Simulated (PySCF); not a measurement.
Proton-shift isomers of CC(=O)CC#N. Isolated molecules, 0 K electronic values unless said otherwise. One relaxed conformer stands for each flexible species; it need not be the lowest. Strings in code marks are SMILES.

The four lowest singlet excitations (Tamm–Dancoff). These are TPSSh-D3(BJ)/def2-TZVP // CAM-B3LYP-D3(BJ)/def2-TZVP (PySCF) values and carry that method's errors. Excitations are Tamm–Dancoff values on a coarser integration grid. The basis has no diffuse functions, so Rydberg states are missing or too high.

| state | energy (eV) | wavelength (nm) | oscillator strength |
|---|---|---|---|
| S1 | 6.04 | 205 | 0.000 |
| S2 | 6.29 | 197 | 0.478 |
| S3 | 6.88 | 180 | 0.001 |
| S4 | 6.98 | 178 | 0.000 |

### Question
Identify which member gives these states.
(A) `C=C(O)CC#N`
(B) `C/C(O)=C\C#N`
(C) `C/C(O)=C/C#N`
(D) `CC(=O)CC#N`

### Answer
C, `C/C(O)=C/C#N`
